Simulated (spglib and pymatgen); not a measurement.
Space group Cmmm (No. 65); a = 7.900 Å, b = 14.155 Å, c = 3.330 Å, α = 90.00°, β = 90.00°, γ = 90.00°

```
atom  site  symmetry       x       y       z
----  ----  --------  ------  ------  ------
Lu      8q       ..m  0.2077  0.1295  0.5000
Lu      2b       mmm  0.0000  0.5000  0.0000
Re      4i       m2m  0.0000  0.2842  0.0000
C       4g       2mm  0.1709  0.0000  0.0000
C       2a       mmm  0.0000  0.0000  0.0000
C       4j       m2m  0.5000  0.1225  0.5000
C       4e     ..2/m  0.2500  0.2500  0.0000
```

In the conventional cell, repeated periodically, the C atom at (0.2500, 0.2500, 0.0000) of the first cell is removed; no atom relaxes.

Task: Which space group has the crystal after this change?

Result: Monoclinic, point group 2/m (order 4, from 8), Pearson symbol mP27. Geometry alone; nothing is said of energy. Sites in one of the equivalent settings:

Space group P2/m (No. 10); a = 7.9004 Å, b = 3.3304 Å, c = 14.1550 Å, α = 90.00°, β = 90.00°, γ = 90.00°

| atom | site | symmetry | x | y | z |
|---|---|---|---|---|---|
| Lu | 2n | m | 0.4577 | 0.5000 | 0.1205 |
| Lu | 2n | m | 0.0423 | 0.5000 | 0.1205 |
| Lu | 2m | m | 0.2500 | 0.0000 | 0.7500 |
| Re | 2m | m | 0.7500 | 0.0000 | 0.0342 |
| C | 2m | m | 0.0791 | 0.0000 | 0.2500 |
| C | 2m | m | 0.4209 | 0.0000 | 0.2500 |
| C | 2m | m | 0.2500 | 0.0000 | 0.2500 |
| C | 2n | m | 0.7500 | 0.5000 | 0.1275 |
| C | 1d | 2/m | 0.5000 | 0.0000 | 0.0000 |
| Lu | 2n | m | 0.0423 | 0.5000 | 0.3795 |
| Lu | 2n | m | 0.4577 | 0.5000 | 0.3795 |
| Re | 2m | m | 0.2500 | 0.0000 | 0.5341 |
| C | 2n | m | 0.2500 | 0.5000 | 0.6275 |
| C | 1c | 2/m | 0.0000 | 0.0000 | 0.5000 |
| C | 1g | 2/m | 0.5000 | 0.0000 | 0.5000 |

Structure: Materials Project mp-1104880, relaxed with DFT. (spglib and pymatgen; tolerance 0.01 Å.)
